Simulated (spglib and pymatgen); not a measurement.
Space group I4₁/amd, origin choice 1 (No. 141); a = b = 4.7406 Å, c = 10.9737 Å, α = β = γ = 90.00°

| atom | site | symmetry | x | y | z |
|---|---|---|---|---|---|
| Na | 4b | -4m2 | 0.0000 | 0.0000 | 0.5000 |
| Nd | 4a | -4m2 | 0.0000 | 0.0000 | 0.0000 |
| O | 8e | 2mm. | 0.0000 | 0.0000 | 0.2192 |

### Question
Generate every atomic position in the conventional cell.

### Answer
16 atoms, in fractional coordinates:

```
atom       x       y       z
----  ------  ------  ------
Na    0.0000  0.0000  0.5000
Na    0.0000  0.5000  0.7500
Na    0.5000  0.0000  0.2500
Na    0.5000  0.5000  0.0000
Nd    0.0000  0.0000  0.0000
Nd    0.0000  0.5000  0.2500
Nd    0.5000  0.0000  0.7500
Nd    0.5000  0.5000  0.5000
O     0.0000  0.0000  0.2192
O     0.0000  0.0000  0.7808
O     0.0000  0.5000  0.0308
O     0.0000  0.5000  0.4692
O     0.5000  0.0000  0.5308
O     0.5000  0.0000  0.9692
O     0.5000  0.5000  0.2808
O     0.5000  0.5000  0.7192
```

The structure is the DFT-relaxed one (GGA, GGA+U or r2SCAN) of Materials Project entry mp-8128. By spglib and pymatgen, symprec 0.01 Å.
